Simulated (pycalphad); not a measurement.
Computed with pycalphad from the COST 507 light-alloy database (1999), at 1 atm. No gas phase is included, though pure Al would boil below 2777 °C. The data set is of 1999 and partly superseded. Diffusion is slow at the low end, where real alloys seldom reach equilibrium.

Question: How does the equilibrium phase assembly of W-8.845Al (wt.%) change on cooling from 2777 °C to 277 °C?

Answer: 
```json
[
 {"T (°C)": "1652.5", "phases above": "BCC_A2 + LIQUID", "phases below": "AL2W + BCC_A2"},
 {"T (°C)": "1329.4", "phases above": "AL2W + BCC_A2", "phases below": "AL7W3 + BCC_A2"},
 {"T (°C)": "1306.9", "phases above": "AL7W3 + BCC_A2", "phases below": "AL77W23 + BCC_A2"},
 {"T (°C)": "1297.9", "phases above": "AL77W23 + BCC_A2", "phases below": "AL4W + BCC_A2"}
]
```
Changes were sought between steps of 100 K, so a narrower field can be missed. At the top of the range, 2777 °C, the alloy is not yet fully liquid: it holds LIQUID + BCC_A2.

Database names, with the compositions (at.%) that they take in these runs: AL2W: Al 67 W 33; AL4W: Al 80 W 20. BCC_A2 is bcc.
